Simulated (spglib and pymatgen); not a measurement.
Space group P4/m (No. 83); a = 6.2428 Å, b = 6.2428 Å, c = 3.9764 Å, α = 90.00°, β = 90.00°, γ = 90.00°

```csv
atom,site,symmetry,x,y,z
Ti,4k,m..,0.3035,0.1272,0.5000
Ga,4j,m..,0.1823,0.3958,0.0000
Ga,1d,4/m..,0.5000,0.5000,0.5000
Ga,1a,4/m..,0.0000,0.0000,0.0000
```

Q: Which tensor components does the point group allow?

A: 
```
Quantity                                                                                         Result
------------------------  -----------------------------------------------------------------------------
Point group                                                                                         4/m
Centre of inversion                                                                                 yes
Chiral (Sohncke) group                                                                               no
Spontaneous polarisation                                                                      forbidden
Dielectric tensor                                                 2 independent; non-zero ε11, ε22, ε33
Piezoelectric tensor                                                                           all zero
Elastic tensor            7 independent; non-zero C11, C12, C13, C16, C22, C23, C26, C33, C44, C55, C66
```

(Cartesian frame: a along x, b in the xy plane; Voigt indices.)

Structure: Materials Project mp-30673, relaxed with DFT. Analysis: spglib and pymatgen, 0.01 Å.
